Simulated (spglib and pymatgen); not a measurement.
Simulated powder pattern, Co Kα, λ = 1.79026 Å (kinematic, ideal powder, no thermal factors, no anomalous dispersion; the 14 strongest lines at most, above 1 %, up to 2θ = 90°):

| 2θ (°) | I/Imax (%) |
|---|---|
| 14.06 | 53 |
| 26.31 | 100 |
| 26.73 | 45 |
| 28.07 | 25 |
| 28.88 | 65 |
| 36.07 | 66 |
| 36.72 | 32 |
| 37.82 | 38 |
| 42.04 | 51 |
| 47.76 | 12 |
| 48.27 | 15 |
| 49.45 | 12 |
| 71.38 | 19 |
| 72.99 | 16 |

**Question.** To which candidate does the pattern belong?
(A) NaFe(SeO4)2, C2/m (No. 12), a = 8.3951 Å, b = 5.5239 Å, c = 7.3186 Å, α = γ = 90.00°, β = 91.84°
(B) NaFeP2O7, P2₁ (No. 4), a = 4.9052 Å, b = 8.2568 Å, c = 7.1684 Å, α = γ = 90.00°, β = 107.11°
(C) NaHSeO4, P2₁/c (No. 14), a = 5.3608 Å, b = 7.9869 Å, c = 9.5449 Å, α = γ = 90.00°, β = 112.12°
(D) NaH3(SeO3)2, P2₁/c (No. 14), a = 4.6900 Å, b = 5.9594 Å, c = 11.2236 Å, α = γ = 90.00°, β = 110.82°

**Answer.** A, NaFe(SeO4)2, C2/m (No. 12), a = 8.3951 Å, b = 5.5239 Å, c = 7.3186 Å, α = γ = 90.00°, β = 91.84°

Other candidates: NaFeP2O7, DFT-relaxed, Materials Project mp-752506; NaHSeO4, DFT-relaxed, Materials Project mp-644302; NaH3(SeO3)2, DFT-relaxed, Materials Project mp-696842.

The structure is the DFT-relaxed one (GGA, GGA+U or r2SCAN) of Materials Project entry mp-561519. Analysis: spglib and pymatgen, 0.01 Å.
